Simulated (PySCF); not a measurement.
Gas-phase reaction: 4 CHCl2 ⇌ 2 CCl4 + C2H4

Computed with PySCF (xtb for GFN2) and rigid-rotor harmonic-oscillator thermochemistry at 1 bar. † marks an energy on the PBE0/def2-TZVP geometry and frequencies; other levels use their own. MP2 and CCSD(T) freeze the core. 6-31G* has spherical d functions here. Open shells (unrestricted): CHCl2 (multiplicity 2); the rest are closed-shell singlets. GFN2 has no spin-polarisation term. B3LYP is the form with VWN-RPA correlation. CHCl2: computed as isolated molecules; such fragments, hydroxides, amides, oligomers or adducts are transient or little studied in the gas. MP2 isn't extrapolated to the basis-set limit; its ΔH°(298 K) is -532.7 kJ in def2-SVP and -536.1 kJ in def2-TZVPP. CCSD(T) isn't extrapolated to the basis-set limit; its ΔH°(298 K) is -486.0 kJ in def2-SVP and -476.1 kJ in def2-TZVPP. The harmonic model lacks anharmonicity and excited electronic states, which grow with temperature; levels with a mode under 35 cm⁻¹ are left out.

```csv
level,"ΔE electronic, kJ","ΔH°(298 K), kJ","ΔS°(298 K), J/K","ΔG°(1800 K), kJ"
B3LYP/def2-TZVP†,-417,-401,-289,107
CCSD(T)/def2-TZVPP†,-492,-476,-289,32
GFN2-xTB,-599,-583,-273,-108
HF/6-31G*,-235,-218,-289,290
MP2/def2-SVP†,-549,-533,-289,-25
PBE/def2-TZVP†,-437,-421,-289,87
PBE0/def2-QZVP†,-420,-404,-289,105
LDA/def2-TZVP†,-531,-515,-289,-7
ωB97X-V/def2-TZVP†,-471,-455,-289,53
```
ΔH° is lowest at GFN2-xTB and highest at HF/6-31G*. No reference value is set beside these.
